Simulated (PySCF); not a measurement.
Gas-phase reaction: SiH₂F₂ + 2 SiH₂ = SiF₂ + 2 SiH₃

Computed with PySCF (xtb for GFN2) and rigid-rotor harmonic-oscillator thermochemistry at 1 bar. 'Table' is the NASA 1993 thermochemical table (part measured, part estimated). After a fit of one offset per element over all species, the range-separated, M06-2X, PBE0/def2-QZVP and CCSD(T)/def2-TZVPP enthalpies, where run, lie to one side of the table for SiH₂F₂ (+16 kJ/mol), SiF₂ (-43 kJ/mol), SiH₃ (-20 kJ/mol): a fault of the table's entry, another state or a shared error of the levels is possible; this was not checked at source. † marks an energy on the PBE0/def2-TZVP geometry and frequencies; other levels use their own. MP2 freezes the core. 6-31G* has spherical d functions here. Open shells (unrestricted): SiH₃ (multiplicity 2); the rest are closed-shell singlets. GFN2 has no spin-polarisation term. For this reaction the table lies outside the span of B3LYP, CCSD(T), M06-2X, MP2, PBE0, r2SCAN, ωB97M-V, ωB97X-V in their largest bases here; which side is off was not settled. MP2 isn't extrapolated to the basis-set limit. The table's entry may be an old estimate for SiH₂F₂, SiH₂, SiF₂, SiH₃ (not checked at source).

| level | ΔH°(298 K), kJ |
|---|---|
| table | 130.9 |
| GFN2-xTB | 102.3 |
| HF/6-31G* | -38.9 |
| HF/def2-TZVP† | -47.4 |
| MP2/def2-TZVPP† | … |
| PBE/def2-SVP | … |
| PBE0/def2-SVP† | -38.6 |
| r2SCAN/def2-TZVP† | … |
| ωB97X-V/def2-TZVP† | … |

### Question
Some entries are withheld; supply them.

### Answer

- MP2/def2-TZVPP†, ΔH°(298 K), kJ: -17.4
- PBE/def2-SVP, ΔH°(298 K), kJ: -45.0
- r2SCAN/def2-TZVP†, ΔH°(298 K), kJ: -54.2
- ωB97X-V/def2-TZVP†, ΔH°(298 K), kJ: -8.0
